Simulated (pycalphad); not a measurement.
All values are pycalphad results on the COST 507 light-alloy database (1999) (1 atm), not direct measurements. The database dates from 1999; later assessments differ in places, in temperatures and in the compounds included. Kinetics are ignored, which matters at the lower temperatures.

Molar enthalpy of Cu-8.923Ni (wt.%) in equilibrium (SER reference):

```json
[
 {"T (°C)": "1677", "H (kJ/mol)": "63.34", "phases": "LIQUID"},
 {"T (°C)": "1602", "H (kJ/mol)": "60.90", "phases": "LIQUID"},
 {"T (°C)": "1527", "H (kJ/mol)": "58.46", "phases": "LIQUID"},
 {"T (°C)": "1452", "H (kJ/mol)": "56.03", "phases": "LIQUID"},
 {"T (°C)": "1377", "H (kJ/mol)": "53.59", "phases": "LIQUID"},
 {"T (°C)": "1302", "H (kJ/mol)": "51.18", "phases": "LIQUID"},
 {"T (°C)": "1227", "H (kJ/mol)": "48.77", "phases": "LIQUID"},
 {"T (°C)": "1152", "H (kJ/mol)": "46.37", "phases": "LIQUID"},
 {"T (°C)": "1077", "H (kJ/mol)": "30.04", "phases": "FCC_A1"},
 {"T (°C)": "1002", "H (kJ/mol)": "27.78", "phases": "FCC_A1"},
 {"T (°C)": "927", "H (kJ/mol)": "25.54", "phases": "FCC_A1"},
 {"T (°C)": "852", "H (kJ/mol)": "23.32", "phases": "FCC_A1"},
 {"T (°C)": "777", "H (kJ/mol)": "21.13", "phases": "FCC_A1"},
 {"T (°C)": "702", "H (kJ/mol)": "18.96", "phases": "FCC_A1"},
 {"T (°C)": "627", "H (kJ/mol)": "16.82", "phases": "FCC_A1"},
 {"T (°C)": "552", "H (kJ/mol)": "14.70", "phases": "FCC_A1"},
 {"T (°C)": "477", "H (kJ/mol)": "12.61", "phases": "FCC_A1"},
 {"T (°C)": "402", "H (kJ/mol)": "10.55", "phases": "FCC_A1"},
 {"T (°C)": "327", "H (kJ/mol)": "8.52", "phases": "FCC_A1"},
 {"T (°C)": "252", "H (kJ/mol)": "6.53", "phases": "FCC_A1"}
]
```

Cooling from 1152 °C to 1077 °C, across the freezing range, releases 16.3 kJ/mol, or 259 J/g. The slope is 32 J/(mol K) in the liquid and 30 J/(mol K) just below the solidus, where it includes any heat of precipitation. Liquidus 1140 °C, solidus 1122 °C. Changes were sought between steps of 75 K, so a narrower field can be missed.

FCC_A1 is fcc.
